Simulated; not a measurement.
# Random alloy of the polar orthorhombic (Pca2_1) HfO2 with Si on Hf sites line, x = 0.25 (96 atoms): relaxation and levels of theory

Which bonds does the relaxation leave, and how do the Kohn-Sham gap, forces and pressure change with k-mesh and functional?

Calculated with an electronic-structure code: Kohn-Sham DFT, PBE, PAW (set soft_2), plane waves; cutoff 420 eV, k-mesh 2×2×2, fermi-dirac smearing of 0.025 eV.

**The cell**

The cell holds 96 atoms: 24 Hf, 64 O and 8 Si. Cell: a = 10.356 Å, b = 9.923 Å, c = 9.982 Å, α = 90.0°, β = 90.0°, γ = 90.0°. It derives from HfO2 (polar orthorhombic (Pca2_1) HfO2 with Si on Hf sites) and SiO2, repeated 2×2×2. Polar orthorhombic (Pca2_1) HfO2 with Si on Hf sites: 96 atoms, 8 of 32 Hf sites given to Si at random, cell and internal coordinates interpolated linearly between the end members (Vegard's rule); not relaxed, displaced by a Gaussian of 0.02 Å. Lattice constants are starting values near those of PBE.

Cell and atoms were relaxed with PBE. The walk converged after 39 steps by the program's count, with a largest force component of 0.0115 eV/Å; it began at an r.m.s. force component of 1.1 eV/Å. The edges went from 10.356, 9.923, 9.982 to 10.838, 9.756, 10.091 Å, and the volume from 10.685 to 11.095 Å³ an atom (+3.8 %).

The input of the reference single point:

```yaml
crystal:
  lattice:
    - [10.83416, 0.05188, -0.29017]
    - [0.04972, 9.75522, 0.10269]
    - [-0.27971, 0.1033, 10.08671]
  atoms:
    - { symbol: Hf, position: [0.04629, 0.14611, 0.14346] }
    - { symbol: Hf, position: [0.47577, 0.40297, 0.42281] }
    - { symbol: Hf, position: [0.2699, 0.38577, 0.14075] }
    - { symbol: Hf, position: [0.23886, 0.1217, 0.41452] }
    [... 90 atom lines left out ...]
    - { symbol: O, position: [0.55244, 0.74532, 0.49578] }
    - { symbol: O, position: [0.92528, 0.71961, 0.72266] }
kpoints:
  mp_grid: { grid: [2, 2, 2] }
hamiltonian:
  xc: pbe
scf:
  occupations: { method: fermi_dirac, width: 0.025 }
output:
  forces: true
  stress: true
  populations: true
  dos:
    method: { smearing: { sigma: 0.08 } }
    de: 0.05
    projected: { site_lists: { Hf: [Hf], O: [O], Si: [Si] } }
  eigenvalues: true
  write_density: true
  write_potential: true
  volumetric_format: npy
```

**Bonds after relaxation**

Bonds by pair of elements; cutoffs follow the first minimum of g(r), held within bounds set by covalent radii, and pairs that aren't listed don't count as bonded:

```csv
pair A-B,cutoff (Å),bonds,mean length (Å),spread (Å),shortest (Å),B about A,A about B
O-Hf,2.82,165,2.18,0.177,1.96,2.58,6.88
O-Si,2.16,40,1.78,0.102,1.61,0.625,5
```

How many atoms have how many bonded neighbours:

```csv
element,mean,2,3,4,5,6,7,8
Hf,6.88,0,0,0,0,5,17,2
O,3.20,3,45,16,0,0,0,0
Si,5,0,0,3,2,3,0,0
```

**Levels of theory**

Single points at the relaxed geometry:

| functional | k-mesh | Kohn-Sham gap (eV) | pressure (GPa) | r.m.s. force component (eV/Å) | SCF cycles | time |
| --- | --- | --- | --- | --- | --- | --- |
| PBE | 2×2×2 | 4.360 | 0.00 | 0.003 | 9 | 7.5 s |
| PBE | 3×3×3 | 4.377 | 0.00 | 0.003 | 9 | 12 s |
| PBE | 1×1×1 | 4.420 | 0.01 | 0.010 | 9 | 3.1 s |
| HSE06 | 1×1×1 | 6.080 | -6.27 | 0.118 | 23 | 49 s |
| r2SCAN | 2×2×2 | 4.872 | -6.10 | 0.085 | 10 | 12 s |
| PBEsol | 2×2×2 | 4.272 | -6.79 | 0.050 | 10 | 8.4 s |

The gap is that between the highest filled and lowest empty Kohn-Sham level on the run's k-points. Cutoffs: 420 eV for PBE, HSE06 and PBEsol; 500 eV for r2SCAN.

**Findings**

The relaxation changed a cell angle by 3.1°, the edge ratios by 6.3 % and moved atoms by 0.49 Å r.m.s., so the cell may have left the structure that it is named for. The Kohn-Sham gap is 4.36 eV with PBE on the 2×2×2 mesh and 4.38 eV on 3×3×3. On the 1×1×1 mesh HSE06 changes the gap by +1.66 eV against PBE. Carrying that shift over to the 3×3×3 mesh gives 4.38 + 1.66 = 6.04 eV, an estimate that takes the shift to be alike at all k-points. On the reference's mesh the gap changes with r2SCAN by +0.51 eV and PBEsol by -0.09 eV. Against the reference the pressure changes with r2SCAN by -6.1 GPa and PBEsol by -6.8 GPa; a negative change means a smaller volume than PBE would take. The denser mesh moves the energy by +0.0 meV/atom and the pressure by -0.00 GPa.

Limits: All single points share the geometry relaxed with PBE. One random arrangement of the atoms on their sites. Spin–orbit coupling is left out, which matters for the levels of the heavy elements. In some runs the program notes that the exchange threshold is loose for the stress and the SCF threshold is loose for the stress.

Measured cost of this study's runs, whether or not they are used above (Hf3SiO8, 96 atoms), all on 1 × NVIDIA H100 80GB HBM3 with 5 threads of AMD EPYC 7R13 (Zen 3), shared host:

| run | level | k-mesh | cutoff | wall time |
| --- | --- | --- | --- | --- |
| SCF | PBE | 2×2×2 | 420 eV | 5.1 s |
| cell relaxation | PBE | 2×2×2 | 420 eV | 2.7 min |
| SCF and DOS | PBE | 2×2×2 | 420 eV | 7.5 s |
| SCF and DOS | PBE | 3×3×3 | 420 eV | 12 s |
| SCF and DOS | PBE | 1×1×1 | 420 eV | 3.1 s |
| SCF and DOS | HSE06 | 1×1×1 | 420 eV | 49 s |
| SCF and DOS | r2SCAN | 2×2×2 | 500 eV | 12 s |
| SCF and DOS | PBEsol | 2×2×2 | 420 eV | 8.4 s |

[Logs are printed without paths, hosts, clocks, repeated set-up lines and the standing remarks that a program may print on its own settings, such as how far it seeks lower states.]

[Hosts, paths, dates, database ids (printed as entryN), source tags and the programs' standing remarks are cut or masked in the printed files.]
